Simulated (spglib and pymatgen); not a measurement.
NaTl structure problem

Space group Fd-3m, origin choice 1 (No. 227); a = 7.479 Å, b = 7.479 Å, c = 7.479 Å, α = 90.00°, β = 90.00°, γ = 90.00°

```csv
atom,site,symmetry,x,y,z
Na,8b,-43m,0.5000,0.5000,0.5000
Tl,8a,-43m,0.0000,0.0000,0.0000
```

List the strongest reflections for Cu Kα radiation (λ = 1.54184 Å).

Simulated powder pattern, Cu Kα, λ = 1.54184 Å (kinematic, ideal powder, no thermal factors, no anomalous dispersion; the 30 strongest lines at most, above 1 %, up to 2θ = 90°):

```
2θ (°)  d (Å)  I/Imax (%)          hkl
------  -----  ----------  -----------
20.57   4.318          69        (111)
33.90   2.644         100        (220)
39.98   2.255          40        (311)
48.70   1.870          18        (400)
53.40   1.716          18        (331)
60.66   1.527          38        (422)
64.77   1.439          14  (511)+(333)
71.34   1.322          12        (440)
75.16   1.264          14        (531)
81.38   1.182          17        (620)
85.06   1.140         5.1        (533)
```

Structure: Materials Project mp-1564, relaxed with DFT. (spglib and pymatgen; tolerance 0.01 Å.)
